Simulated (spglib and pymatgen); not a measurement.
Here is the system:

```yaml
crystal:
  lattice:
    - [4.15159, 0.00000, 0.00000]
    - [-2.07579, 3.59538, 0.00000]
    - [0.00000, 0.00000, 8.88323]
  atoms:
    - { symbol: Sr, position: [0.00000, 0.00000, 0.50000] }
    - { symbol: Eu, position: [0.00000, 0.00000, 0.00000] }
    - { symbol: P, position: [0.66667, 0.33333, 0.76252] }
    - { symbol: P, position: [0.33333, 0.66667, 0.23748] }
    - { symbol: Pt, position: [0.66667, 0.33333, 0.24350] }
    - { symbol: Pt, position: [0.33333, 0.66667, 0.75650] }
```

**Question.** Determine the space group and list the independent atoms.

**Answer.** Trigonal, point group -3m, Pearson symbol hP6; the primitive cell holds 6 atoms. Sites, in one of the equivalent choices of origin:

Space group P-3m1 (No. 164); a = 4.1516 Å, b = 4.1516 Å, c = 8.8832 Å, α = 90.00°, β = 90.00°, γ = 120.00°

```tsv
atom	site	symmetry	x	y	z
Sr	1b	-3m.	0.0000	0.0000	0.5000
Eu	1a	-3m.	0.0000	0.0000	0.0000
P	2d	3m.	0.3333	0.6667	0.2375
Pt	2d	3m.	0.6667	0.3333	0.2435
```

The structure is the DFT-relaxed one (GGA, GGA+U or r2SCAN) of Materials Project entry mp-1218299. (spglib and pymatgen; tolerance 0.01 Å.)
